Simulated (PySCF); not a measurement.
A self-consistent single point of As (P-1, 2 atoms in the cell) with PySCF.

Method of the run: PBE, Gaussian basis gth-dzvp-molopt-sr, GTH pseudopotentials gth-pbe, FFT density fitting with multigrid (PySCF).

The change in words: atoms moved at random. Reference geometry:
```
As
1.0
    3.68036    -1.88000     0.00000
    3.68036     1.88000     0.00000
    2.72002     0.00000     3.11142
As
2
Direct
  0.22700   0.22700   0.22700
  0.77300   0.77300   0.77300
```

Reference input (self-consistent single point, DFT PBE, Gaussian basis gth-dzvp-molopt-sr, GTH pseudopotentials gth-pbe, FFT density fitting with multigrid): cell.basis = gth-dzvp-molopt-sr; cell.pseudo = gth-pbe; cell.ke_cutoff = 50 Ha; make_kpts mesh = 7 7 7; mf.xc = PBE; smearing.sigma = 0.00183747 Ha; smearing.method = fermi; cell.precision = 1e-06; solver class = KRKS; density fitting = multigrid_numint; mf.conv_tol = 1e-09 Ha; mf.max_cycle = 100. This run's input differs from it in these lines:

```diff
@@ -4,8 +4,8 @@
 cell = gto.Cell()
-cell.a = np.array([[3.68036381, -1.88, 0],
-              [3.68036381, 1.88, 0],
-              [2.72002397, 0, 3.11142208]])
+cell.a = np.array([[3.680364, -1.88, 0],
+              [3.680364, 1.88, 0],
+              [2.720024, 0, 3.111422]])
 cell.atom = '''
-As     2.28833061              0     0.70629281
-As     7.79242098              0     2.40512927
+As      2.3088055    -0.06386736     0.66809698
+As      7.7719465     0.06386736     2.44332502
 '''
```

The program printed (abridged):

```
init E= -12.572206231336
    sigma = 0.00183747  Optimized mu = 0.288251546155  entropy = 0.0276470204693
nelec by numeric integration = 9.999999999998183
    Total E(T) = -12.6181515808944  Free energy = -12.6182023814651  E0 = -12.6181769811797
cycle= 1 E= -12.6181515808944  delta_E= -0.0459  |g|= 0.566  |ddm|= 43.6
    sigma = 0.00183747  Optimized mu = 0.286010750525  entropy = 0.0269539145749
nelec by numeric integration = 9.99999999999825
    Total E(T) = -12.6187300379867  Free energy = -12.6187795649961  E0 = -12.6187548014914
cycle= 2 E= -12.6187300379867  delta_E= -0.000578  |g|= 0.29  |ddm|= 1.15
   [... lines left out ...]
cycle= 9 E= -12.6189374419585  delta_E= 1.85e-09  |g|= 3.71e-06  |ddm|= 0.00045
    sigma = 0.00183747  Optimized mu = 0.282351866217  entropy = 0.0263701857499
nelec by numeric integration = 9.999999999998353
    Total E(T) = -12.6189374419956  Free energy = -12.6189858964208  E0 = -12.6189616692082
cycle= 10 E= -12.6189374419956  delta_E= -3.71e-11  |g|= 2.04e-07  |ddm|= 1.75e-05
    sigma = 0.00183747  Optimized mu = 0.282351865597  entropy = 0.0263701871599
nelec by numeric integration = 9.999999999998353
    Total E(T) = -12.618937441993  Free energy = -12.6189858964208  E0 = -12.6189616692069
Extra cycle  E= -12.618937441993  delta_E= 2.6e-12  |g|= 1.17e-07  |ddm|= 1.35e-06
converged SCF energy = -12.618937441993
electrons per cell = 10.000000
highest filled level = 0.281649 Ha, lowest empty level = 0.282353 Ha
```

The run converged in 10 iterations. Against the reference run the free energy goes up by 31.7 meV/atom.

The starting cell has typed, rounded lattice constants, without a prior relaxation at this level. For this run, on top of that: atoms moved at random. Values carry the incompleteness of an atom-centred basis.

Cost on one core of a shared machine: roughly 3 min.
